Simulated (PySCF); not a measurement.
Gas-phase reaction: 2 CH2NH + C4H8 (cis-2-butene) → 2 NH2 + 2 C3H5 (allyl)

Computed with PySCF (xtb for GFN2) and rigid-rotor harmonic-oscillator thermochemistry at 1 bar. S°(298 K) at PBE0/def2-TZVP differs from the NASA 1993 table for C4H8 (cis-2-butene) (-6 J/mol/K), C3H5 (allyl) (-17 J/mol/K); whether the harmonic model or the table's entry is off was not settled. † marks an energy on the PBE0/def2-TZVP geometry and frequencies; other levels use their own. CCSD(T) freezes the core. 6-31G* has spherical d functions here. Open shells (unrestricted): NH2 (multiplicity 2), C3H5 (allyl) (multiplicity 2); the rest are closed-shell singlets. GFN2 has no spin-polarisation term. B3LYP is the form with VWN-RPA correlation. CH2NH: computed as isolated molecules; such fragments, hydroxides, amides, oligomers or adducts are transient or little studied in the gas. CCSD(T) isn't extrapolated to the basis-set limit. The harmonic model lacks anharmonicity and excited electronic states, which grow with temperature; levels with a mode under 35 cm⁻¹ are left out. Internal rotation in C4H8 (cis-2-butene) is treated as a harmonic vibration of one conformer, which makes the entropy rough. Warning, spin contamination: C3H5 (allyl) (CCSD(T)/def2-SVP†, HF/6-31G*).

```tsv
level	ΔE electronic, kJ	ΔH°(298 K), kJ	ΔS°(298 K), J/K	ΔG°(600 K), kJ
B3LYP/def2-TZVP†	530	491	155	395
CCSD(T)/def2-SVP†	580	541	155	445
GFN2-xTB	850	814	147	722
HF/6-31G*	298	248	156	150
M06-2X/def2-TZVP†	590	551	155	455
PBE/def2-SVP	592	556	157	459
PBE/def2-TZVP†	564	526	155	430
PBE0/def2-SVP†	559	521	155	425
LDA/def2-TZVP†	682	643	155	547
```
ΔH° is lowest at HF/6-31G* and highest at GFN2-xTB. No reference value is set beside these.
